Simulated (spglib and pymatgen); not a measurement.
TlBr: one structure

An unreduced description of a crystal follows.

```
TlBr
1.0
   -0.35656    -4.45148    -4.86383
    6.38078    -0.90235    -1.64981
    1.65308    -3.70135     5.27426
Br Tl
4 4
Direct
  0.81849   0.63677   0.01415
  0.27153   0.02351   0.12741
  0.81849   0.13677   0.51415
  0.27153   0.52351   0.62741
  0.76715   0.14960   0.00131
  0.76715   0.64960   0.50131
  0.32287   0.01067   0.64024
  0.32287   0.51067   0.14024
```

Q: Reduce this cell to its standard setting and name the space group.

A: Orthorhombic, point group mmm, Pearson symbol oS8; the primitive cell holds 4 atoms. Sites, in one of the equivalent choices of origin:

Space group Cmcm (No. 63); a = 4.4195 Å, b = 12.4445 Å, c = 4.9718 Å, α = 90.00°, β = 90.00°, γ = 90.00°

```
atom  site  symmetry       x       y       z
----  ----  --------  ------  ------  ------
Tl      4c       m2m  0.0000  0.3889  0.2500
Br      4c       m2m  0.0000  0.1367  0.2500
```

Coordinates from mp-568949 of the Materials Project (computed, not measured). (spglib and pymatgen; tolerance 0.01 Å.)
